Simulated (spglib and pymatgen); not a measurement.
Gd$_{3}$FeO$_{6}$ in Cmc2₁

Space group Cmc2₁ (No. 36); a = 8.967 Å, b = 11.257 Å, c = 5.499 Å, α = β = γ = 90.00°

```
atom  site  symmetry       x       y       z
----  ----  --------  ------  ------  ------
Gd      8b         1  0.3075  0.1057  0.4589
Gd      4a       m..  0.0000  0.1033  0.0038
Fe      4a       m..  0.0000  0.3085  0.4273
O       8b         1  0.1604  0.0150  0.7306
O       8b         1  0.1570  0.2378  0.2508
O       4a       m..  0.0000  0.4607  0.2792
O       4a       m..  0.5000  0.2163  0.2652
```

### Question
List all atoms of the conventional cell.

### Answer
40 atoms, in fractional coordinates:

| atom | x | y | z |
|---|---|---|---|
| Gd | 0.1925 | 0.3943 | 0.9589 |
| Gd | 0.1925 | 0.6057 | 0.4589 |
| Gd | 0.3075 | 0.1057 | 0.4589 |
| Gd | 0.3075 | 0.8943 | 0.9589 |
| Gd | 0.6925 | 0.1057 | 0.4589 |
| Gd | 0.6925 | 0.8943 | 0.9589 |
| Gd | 0.8075 | 0.3943 | 0.9589 |
| Gd | 0.8075 | 0.6057 | 0.4589 |
| Gd | 0.0000 | 0.1033 | 0.0038 |
| Gd | 0.0000 | 0.8967 | 0.5038 |
| Gd | 0.5000 | 0.3967 | 0.5038 |
| Gd | 0.5000 | 0.6033 | 0.0038 |
| Fe | 0.0000 | 0.3085 | 0.4273 |
| Fe | 0.0000 | 0.6915 | 0.9273 |
| Fe | 0.5000 | 0.1915 | 0.9273 |
| Fe | 0.5000 | 0.8085 | 0.4273 |
| O | 0.1604 | 0.0150 | 0.7306 |
| O | 0.1604 | 0.9850 | 0.2306 |
| O | 0.3396 | 0.4850 | 0.2306 |
| O | 0.3396 | 0.5150 | 0.7306 |
| O | 0.6604 | 0.4850 | 0.2306 |
| O | 0.6604 | 0.5150 | 0.7306 |
| O | 0.8396 | 0.0150 | 0.7306 |
| O | 0.8396 | 0.9850 | 0.2306 |
| O | 0.1570 | 0.2378 | 0.2508 |
| O | 0.1570 | 0.7622 | 0.7508 |
| O | 0.3430 | 0.2622 | 0.7508 |
| O | 0.3430 | 0.7378 | 0.2508 |
| O | 0.6570 | 0.2622 | 0.7508 |
| O | 0.6570 | 0.7378 | 0.2508 |
| O | 0.8430 | 0.2378 | 0.2508 |
| O | 0.8430 | 0.7622 | 0.7508 |
| O | 0.0000 | 0.4607 | 0.2792 |
| O | 0.0000 | 0.5393 | 0.7792 |
| O | 0.5000 | 0.0393 | 0.7792 |
| O | 0.5000 | 0.9607 | 0.2792 |
| O | 0.0000 | 0.2837 | 0.7652 |
| O | 0.0000 | 0.7163 | 0.2652 |
| O | 0.5000 | 0.2163 | 0.2652 |
| O | 0.5000 | 0.7837 | 0.7652 |

Structure: Materials Project mp-1189831, relaxed with DFT. By spglib and pymatgen, symprec 0.01 Å.
